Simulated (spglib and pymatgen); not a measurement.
Simulated powder pattern, Cu Kα, λ = 1.54184 Å (kinematic, ideal powder, no thermal factors, no anomalous dispersion; the 14 strongest lines at most, above 1 %, up to 2θ = 90°):

```json
[
 {"2θ (°)": "11.07", "I/Imax (%)": "13"},
 {"2θ (°)": "28.09", "I/Imax (%)": "14"},
 {"2θ (°)": "31.65", "I/Imax (%)": "39"},
 {"2θ (°)": "33.63", "I/Imax (%)": "100"},
 {"2θ (°)": "36.71", "I/Imax (%)": "39"},
 {"2θ (°)": "38.46", "I/Imax (%)": "11"},
 {"2θ (°)": "46.85", "I/Imax (%)": "7.8"},
 {"2θ (°)": "50.63", "I/Imax (%)": "11"},
 {"2θ (°)": "56.38", "I/Imax (%)": "39"},
 {"2θ (°)": "57.65", "I/Imax (%)": "15"},
 {"2θ (°)": "67.27", "I/Imax (%)": "12"},
 {"2θ (°)": "70.32", "I/Imax (%)": "14"},
 {"2θ (°)": "84.90", "I/Imax (%)": "13"},
 {"2θ (°)": "86.68", "I/Imax (%)": "14"}
]
```

Which structure gives this pattern?
A. Sm(BIr)4, P4₂/n, origin choice 1 (No. 86), a = b = 7.6856 Å, c = 3.9866 Å, α = β = γ = 90.00°
B. Pr4CdIr, F-43m (No. 216), a = b = c = 14.1500 Å, α = β = γ = 90.00°
C. La4CdIr, F-43m (No. 216), a = b = c = 14.2954 Å, α = β = γ = 90.00°
D. Sm4CdIr, F-43m (No. 216), a = b = c = 13.8485 Å, α = β = γ = 90.00°

D, Sm4CdIr, F-43m (No. 216), a = b = c = 13.8485 Å, α = β = γ = 90.00°

Other candidates: Pr4CdIr, DFT-relaxed, Materials Project mp-1209709; Sm(BIr)4, DFT-relaxed, Materials Project mp-1188143; La4CdIr, DFT-relaxed, Materials Project mp-1211420.

Structure: Materials Project mp-1208937, relaxed with DFT. Worked out with spglib and pymatgen to 0.01 Å.
